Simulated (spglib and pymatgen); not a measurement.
# Mn$_{3}$CoP$_{4}$: a form to analyse

The cell below is in an arbitrary setting: basis, origin, orientation and order of atoms are not standard.

```yaml
crystal:
  lattice:
    - [-0.02536, 0.00000, 5.83872]
    - [5.15599, 3.11820, 0.00000]
    - [0.02536, 3.11820, -5.83872]
  atoms:
    - { symbol: Co, position: [0.17351, 0.21976, 0.84231] }
    - { symbol: Mn, position: [0.78231, 0.71856, 0.34351] }
    - { symbol: Mn, position: [0.26391, 0.22406, 0.33801] }
    - { symbol: Mn, position: [0.67531, 0.72286, 0.83921] }
    - { symbol: P, position: [0.59561, 0.53706, 0.52501] }
    - { symbol: P, position: [0.71251, 0.40856, 0.15351] }
    - { symbol: P, position: [0.72731, 0.03376, 0.02831] }
    - { symbol: P, position: [0.85351, 0.91266, 0.64941] }
```

### Question
Reduce this cell to its standard setting and name the space group.

### Answer
Monoclinic, point group m, Pearson symbol mP8; the primitive cell holds 8 atoms. Sites, in one of the equivalent choices of origin:

Space group Pm (No. 6); a = 5.1560 Å, b = 3.1182 Å, c = 5.8388 Å, α = 90.00°, β = 90.25°, γ = 90.00°

| atom | site | symmetry | x | y | z |
|---|---|---|---|---|---|
| Mn | 1a | m | 0.9964 | 0.0000 | 0.8057 |
| Mn | 1b | m | 0.5019 | 0.5000 | 0.2928 |
| Mn | 1b | m | 0.0007 | 0.5000 | 0.2030 |
| Co | 1a | m | 0.4976 | 0.0000 | 0.6981 |
| P | 1a | m | 0.3116 | 0.0000 | 0.0659 |
| P | 1a | m | 0.8149 | 0.0000 | 0.4375 |
| P | 1b | m | 0.6864 | 0.5000 | 0.9259 |
| P | 1b | m | 0.1905 | 0.5000 | 0.5710 |

The structure is the DFT-relaxed one (GGA, GGA+U or r2SCAN) of Materials Project entry mp-1221741. Worked out with spglib and pymatgen to 0.01 Å.
